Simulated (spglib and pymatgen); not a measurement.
Cs$_{2}$InBiBr$_{6}$: one structure

A powder of Cs$_{2}$InBiBr$_{6}$ is cubic.

Simulated powder pattern, Cu Kα, λ = 1.54184 Å (kinematic, ideal powder, no thermal factors, no anomalous dispersion; the 18 strongest lines at most, above 1 %, up to 2θ = 90°):

```csv
2θ (°),I/Imax (%)
12.83,10
14.83,24
21.03,72
25.83,32
29.91,100
33.54,13
36.85,35
42.81,74
45.54,7.0
48.16,17
50.67,13
53.09,26
57.73,20
62.14,12
66.37,9.3
70.48,33
78.40,24
82.27,11
```

**Question.** What lattice and cell parameters give these lines?

**Answer.** Centring F, a = b = c = 11.9506 Å, α = β = γ = 90.00°. Lines: 12.83° (111), 14.83° (200), 21.03° (220), 25.83° (222), 29.91° (400), 33.54° (420), 36.85° (422), 42.81° (440), 45.54° (442)+(600), 48.16° (620), 50.67° (622), 53.09° (444), 57.73° (642), 62.14° (800), 66.37° (822)+(660), 70.48° (840), 78.40° (844), 82.27° (862)+(10 2 0). The structure behind the pattern has space group Fm-3m (No. 225); the lines alone need not fix it.

Coordinates from mp-1112892 of the Materials Project (computed, not measured). By spglib and pymatgen, symprec 0.01 Å.
